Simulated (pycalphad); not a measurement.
An equivalent pycalphad script:

```python
from pycalphad import Database, equilibrium, calculate, variables as v
import numpy as np
db = Database('COST507.tdb')
comps = ['AL', 'TI', 'VA']
phases = ['AL11TI5', 'AL2TI', 'AL3M_D022', 'ALM_D019', 'ALTI', 'BCC_A2', 'FCC_A1', 'HCP_A3', 'LIQUID']
eq = equilibrium(db, comps, phases, {v.X('TI'): 0.277, v.T: np.arange(2600, 499, -40), v.P: 101325, v.N: 1}, output=['HM', 'SM'])
```

All values are pycalphad results on the COST 507 light-alloy database (1999) (1 atm), not direct measurements. The data set is of 1999 and partly superseded. Phase fractions are per mole of atoms. Kinetics are ignored, which matters at the lower temperatures.

Results at three of the temperatures:

```
T = 2440.00 K, P = 101325 Pa, N = 1 mol of atoms
G = -185969 J/mol, H = 59592 J/mol, S = 100.64 J/(mol K)  (SER reference)
chemical potentials (J/mol): Al -177237, Ti -208760
phase             fraction      x(Al)      x(Ti)
LIQUID              1.0000     0.7230     0.2770
```

```
T = 2040.00 K, P = 101325 Pa, N = 1 mol of atoms
G = -146956 J/mol, H = 45282 J/mol, S = 94.23 J/(mol K)  (SER reference)
chemical potentials (J/mol): Al -137940, Ti -170489
phase             fraction      x(Al)      x(Ti)
LIQUID              1.0000     0.7230     0.2770
```

```
T = 1000.00 K, P = 101325 Pa, N = 1 mol of atoms
G = -70643 J/mol, H = -17103 J/mol, S = 53.54 J/(mol K)  (SER reference)
chemical potentials (J/mol): Al -59197, Ti -100519
phase             fraction      x(Al)      x(Ti)
AL3M_D022           0.6794     0.7496     0.2504
AL2TI               0.3206     0.6667     0.3333
```

Changes of the phase set, refined by bisection:

| T (°C) | phases above | phases below |
|---|---|---|
| 1373.1 | LIQUID | AL3M_D022 + LIQUID |
| 1372.7 | AL3M_D022 + LIQUID | AL11TI5 + AL3M_D022 |
| 995.9 | AL11TI5 + AL3M_D022 | AL2TI + AL3M_D022 |

Database names, with the compositions (at.%) that they take in these runs: AL3M_D022: Al 72-75 Ti 25-28; AL11TI5: Al 68 Ti 32; AL2TI: Al 67 Ti 33.
